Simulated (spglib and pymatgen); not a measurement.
**ErCuSb2: one structure**

Space group P4/nmm, origin choice 1 (No. 129); a = b = 4.274 Å, c = 9.771 Å, α = β = γ = 90.00°

```json
[
 {"atom": "Er", "site": "2c", "symmetry": "4mm", "x": "0.5000", "y": "0.0000", "z": "0.2471"},
 {"atom": "Cu", "site": "2b", "symmetry": "-4m2", "x": "0.5000", "y": "0.5000", "z": "0.5000"},
 {"atom": "Sb", "site": "2a", "symmetry": "-4m2", "x": "0.0000", "y": "0.0000", "z": "0.0000"},
 {"atom": "Sb", "site": "2c", "symmetry": "4mm", "x": "0.0000", "y": "0.5000", "z": "0.3400"}
]
```

### Question
Compute the powder pattern for Fe Kα radiation (λ = 1.93735 Å).

### Answer
Simulated powder pattern, Fe Kα, λ = 1.93735 Å (kinematic, ideal powder, no thermal factors, no anomalous dispersion; the 30 strongest lines at most, above 1 %, up to 2θ = 90°):

```
2θ (°)  I/Imax (%)    hkl
------  ----------  -----
28.64          7.4  (101)
34.60          7.6  (003)
35.05           15  (102)
37.39          4.5  (110)
39.21           11  (111)
43.92           20  (103)
44.28          100  (112)
46.73           10  (004)
51.86          1.3  (113)
53.91           39  (200)
54.35          3.7  (104)
61.31          2.2  (114)
62.18          2.1  (211)
65.66          5.1  (203)
65.94          5.0  (212)
66.06           15  (105)
71.97           10  (213)
74.06           11  (204)
79.74           13  (220)
80.11          2.5  (214)
85.01          5.8  (116)
89.93          2.5  (223)
```

Structure: Materials Project mp-1079261, relaxed with DFT. By spglib and pymatgen, symprec 0.01 Å.
